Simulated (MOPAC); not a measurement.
MOPAC input (PM6):

```
PM6 1SCF CHARGE=1 GEO-OK AUX(PRECISION=9) THREADS=1
FSi

Si   -0.00000000 1   -0.00000000 1   -0.60350061 1
F     0.00000000 1    0.00000000 1    0.93877873 1
```

Question: What heat of formation does the run end on, and which ionisation energy by Koopmans theorem?

Answer: 141.00 kcal/mol; 15.35 eV.
